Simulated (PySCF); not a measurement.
Gas-phase reaction: InCl + H2 → InH2Cl

Computed with PySCF (xtb for GFN2) and rigid-rotor harmonic-oscillator thermochemistry at 1 bar. † marks an energy on the PBE0/def2-TZVP geometry and frequencies; other levels use their own. MP2 freezes the core. All species are closed-shell singlets. In: scalar-relativistic def2 core potential, no spin-orbit coupling. InH2Cl: computed as isolated molecules; such fragments, hydroxides, amides, oligomers or adducts are transient or little studied in the gas. MP2 isn't extrapolated to the basis-set limit; its ΔH°(298 K) is 50.0 kJ in def2-SVP and 75.2 kJ in def2-TZVPP. The harmonic model lacks anharmonicity and excited electronic states, which grow with temperature; levels with a mode under 35 cm⁻¹ are left out.

```tsv
level	ΔE electronic, kJ	ΔH°(298 K), kJ	ΔS°(298 K), J/K	ΔG°(1200 K), kJ
BLYP/def2-TZVP†	104	103	-103	228
GFN2-xTB	110	109	-102	231
MP2/def2-SVP†	50	50	-103	175
PBE/def2-SVP	73	72	-102	196
PBE/def2-TZVP†	77	76	-103	201
PBE0/def2-TZVP	62	62	-103	186
LDA/def2-TZVP†	39	39	-103	164
ωB97X-V/def2-TZVP†	48	48	-103	172
```
ΔH° is lowest at LDA/def2-TZVP† and highest at GFN2-xTB. No reference value is set beside these.
